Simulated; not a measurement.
Input and output of a self-consistent single point for La (P-1, 2 atoms in the cell) (unnamed code).

Level of theory: PBE (plane waves, PAW; the unnamed code).

The change in words: lattice scaled by 1.015. Reference geometry:
```xyz
2
Lattice="3.7610 0.0000 0.0000 -1.8805 3.2571 0.0000 0.0000 0.0000 6.1063" Properties=species:S:1:pos:R:3 pbc="T T T"
La     0.0213     2.1493     1.4893
La     1.8592     1.1078     4.6170
```

Reference input (self-consistent single point, DFT, PBE, plane waves, default PAW files): kpoints.mp_grid.grid = 10 10 6; hamiltonian.xc = pbe; hamiltonian.pseudopotentials = {kind: paw} (the program's default PAW files); scf.occupations.method = gaussian; scf.occupations.width = 0.0073 Ry. This run's input differs from it in these lines:

Input for the unnamed code:
```diff
@@ -2,8 +2,8 @@
   lattice:
-    - [3.760953, 0.000000, 0.000000]
-    - [-1.880476, 3.257080, 0.000000]
-    - [0.000000, 0.000000, 6.106260]
+    - [3.817367, 0.000000, 0.000000]
+    - [-1.908683, 3.305936, 0.000000]
+    - [0.000000, 0.000000, 6.197854]
   atoms:
-    - { symbol: La, position_ang: [0.021269, 2.149275, 1.489298] }
-    - { symbol: La, position_ang: [1.859208, 1.107805, 4.616962] }
+    - { symbol: La, position_ang: [0.021588, 2.181514, 1.511638] }
+    - { symbol: La, position_ang: [1.887096, 1.124422, 4.686216] }
 kpoints:
```

Log, with long lists cut:

```
SCF iter   1: F=—  HF=-12500.128743 eV  |F-HF|=—  |Δ(HF+E_count)|=         —  Δρ=2.79e-3  dr2=5.79e-3  ethr=1.77e-3  ⟨swp⟩=5.9  Hψ=24487  notcnv=0
all-band conjugate gradients solve this SCF's bands
preconditioner: auto → Kerker (q_TF=auto, 2.208 Å⁻¹)
SCF iter   2: F=—  HF=-12500.129637 eV  |F-HF|=—  |Δ(HF+E_count)|=   8.95e-4  Δρ=1.64e-3  dr2=1.79e-3  ethr=2.63e-5  ⟨swp⟩=2.2  Hψ=10132  notcnv=0  defer=1
SCF iter   3: F=—  HF=-12500.130747 eV  |F-HF|=—  |Δ(HF+E_count)|=   1.11e-3  Δρ=2.72e-4  dr2=5.47e-5  ethr=8.12e-6  ⟨swp⟩=2.8  Hψ=8328  notcnv=0  defer=1
SCF iter   4: F=—  HF=-12500.130766 eV  |F-HF|=—  |Δ(HF+E_count)|=   1.90e-5  Δρ=6.49e-5  dr2=4.62e-6  ethr=2.49e-7  ⟨swp⟩=2.1  Hψ=7897  notcnv=0  defer=4
SCF iter   5: F=—  HF=-12500.130766 eV  |F-HF|=—  |Δ(HF+E_count)|=   2.33e-7  Δρ=2.11e-5  dr2=4.35e-7  ethr=2.10e-8  ⟨swp⟩=1.9  Hψ=5650  notcnv=0  defer=4
SCF iter   6: F=-12500.130766 eV  HF=-12500.130766 eV  |F-HF|=2.60e-9  |Δ(HF+E_count)|=   6.64e-8  Δρ=3.54e-6  dr2=1.11e-8  ethr=4.55e-10  ⟨swp⟩=9.4  Hψ=24197  notcnv=0
SCF 1 converged in 6 iterations: F = -12500.130766 eV  dr2 = 1.11e-8
Free energy (F): -12500.130766 eV
Internal energy: -12500.110689 eV  (E = F + TS)
E sigma→0 (E₀):  -12500.120727 eV
Entropy (-TS):   -0.020078 eV (-10.039 meV/atom)
Fermi energy:    10.385514 eV
--- Forces (eV/Å), atoms counted from 1 ---
  atom   1  La    -0.01530228     0.01704863     0.07325481
  atom   2  La     0.01530228    -0.01704863    -0.07325481
--- Stress (GPa, compression-positive) ---
       -0.908607      -0.040173      -0.030113
       -0.040173      -0.992229       0.031547
       -0.030113       0.031548      -1.155668
  P = ⅓ Tr σ = -1.0188 GPa (-10.188 kbar)
  The stress holds the Pulay correction. Without it, at fixed plane waves, as pw.x and ABINIT print it: P = -1.0222 GPa
```

The run converged in 6 iterations. Against the reference run the free energy rises by 5.2 meV/atom, the pressure goes from 0.08 to -1.02 GPa and the largest force goes from 0.103 to 0.077 eV/Å.

The starting cell was generated: these elements placed on a structure prototype, without a prior relaxation; it need not be a known phase or ordering of this composition. Its atoms were displaced at random from the sites of space group no. 194. For this run, on top of that: lattice scaled by 1.015. The unnamed code's pressure includes its estimate of the finite-basis (Pulay) stress.
